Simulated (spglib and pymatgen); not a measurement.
**SrH2O2 structure problem**

Space group Pnma (No. 62); a = 9.8384 Å, b = 3.9130 Å, c = 6.0106 Å, α = β = γ = 90.00°

```csv
atom,site,symmetry,x,y,z
Sr,4c,.m.,0.1595,0.2500,0.1024
H,4c,.m.,0.0265,0.7500,0.3713
H,4c,.m.,0.4079,0.2500,0.1849
O,4c,.m.,0.1248,0.7500,0.3731
O,4c,.m.,0.3936,0.2500,0.3457
```

**Question.** Which reflections appear in the electron diffraction pattern down [011]?

**Answer.** one of each Friedel pair, out to 0.62 1/Å (kinematic intensities, thin crystal, no double diffraction; above 0.5 % of the strongest):

```json
[
 {"hkl": "200", "g (1/Å)": "0.203", "d (Å)": "4.919", "I (%)": "19"},
 {"hkl": "0 1 -1", "g (1/Å)": "0.305", "d (Å)": "3.279", "I (%)": "48"},
 {"hkl": "1 1 -1", "g (1/Å)": "0.321", "d (Å)": "3.111", "I (%)": "57"},
 {"hkl": "1 -1 1", "g (1/Å)": "0.321", "d (Å)": "3.111", "I (%)": "57"},
 {"hkl": "2 1 -1", "g (1/Å)": "0.366", "d (Å)": "2.729", "I (%)": "4.0"},
 {"hkl": "2 -1 1", "g (1/Å)": "0.366", "d (Å)": "2.729", "I (%)": "4.0"},
 {"hkl": "400", "g (1/Å)": "0.407", "d (Å)": "2.460", "I (%)": "100"},
 {"hkl": "3 1 -1", "g (1/Å)": "0.431", "d (Å)": "2.319", "I (%)": "1.4"},
 {"hkl": "3 -1 1", "g (1/Å)": "0.431", "d (Å)": "2.319", "I (%)": "1.4"},
 {"hkl": "4 1 -1", "g (1/Å)": "0.508", "d (Å)": "1.968", "I (%)": "10.0"},
 {"hkl": "4 -1 1", "g (1/Å)": "0.508", "d (Å)": "1.968", "I (%)": "10.0"},
 {"hkl": "5 1 -1", "g (1/Å)": "0.593", "d (Å)": "1.687", "I (%)": "24"},
 {"hkl": "5 -1 1", "g (1/Å)": "0.593", "d (Å)": "1.687", "I (%)": "24"},
 {"hkl": "600", "g (1/Å)": "0.610", "d (Å)": "1.640", "I (%)": "17"},
 {"hkl": "1 2 -2", "g (1/Å)": "0.618", "d (Å)": "1.617", "I (%)": "5.1"},
 {"hkl": "1 -2 2", "g (1/Å)": "0.618", "d (Å)": "1.617", "I (%)": "5.1"}
]
```

Coordinates from mp-27425 of the Materials Project (computed, not measured). By spglib and pymatgen, symprec 0.01 Å.
